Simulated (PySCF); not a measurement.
Gas-phase reaction: 3 CH₃I + 2 H → 3 HI + C₃H₈

Energies from PySCF (xtb for GFN2), thermal terms from the rigid-rotor harmonic-oscillator model, ideal gas at 1 bar. † marks an energy on the PBE0/def2-TZVP geometry and frequencies; other levels use their own. MP2 and CCSD(T) freeze the core. Open shells (unrestricted): H (multiplicity 2); the rest are closed-shell singlets. GFN2 has no spin-polarisation term. B3LYP is the form with VWN-RPA correlation. I: scalar-relativistic def2 core potential, no spin-orbit coupling. MP2 isn't extrapolated to the basis-set limit; its ΔH°(298 K) is -510.3 kJ in def2-SVP and -476.5 kJ in def2-TZVPP. CCSD(T) isn't extrapolated to the basis-set limit; its ΔH°(298 K) is -542.2 kJ in def2-SVP and -510.2 kJ in def2-TZVPP. The harmonic model lacks anharmonicity and excited electronic states, which grow with temperature; levels with a mode under 35 cm⁻¹ are left out. Internal rotation in C₃H₈ is treated as a harmonic vibration of one conformer, which makes the entropy rough.

```tsv
level	ΔE electronic, kJ	ΔH°(298 K), kJ	ΔS°(298 K), J/K	ΔG°(2500 K), kJ
B3LYP/def2-TZVP†	-533	-513	-102	-225
CCSD(T)/def2-SVP†	-563	-542	-102	-255
GFN2-xTB	-705	-682	-102	-394
HF/def2-TZVP†	-442	-421	-102	-134
MP2/def2-TZVPP†	-497	-477	-102	-189
PBE/def2-SVP	-526	-506	-104	-213
PBE/def2-TZVP†	-504	-483	-102	-196
PBE0/def2-QZVP†	-515	-494	-102	-206
PBE0/def2-TZVP	-514	-493	-102	-205
LDA/def2-TZVP†	-568	-547	-102	-259
ωB97M-V/def2-TZVP†	-530	-509	-102	-222
```
ΔH° is lowest at GFN2-xTB and highest at HF/def2-TZVP†. No reference value is set beside these.
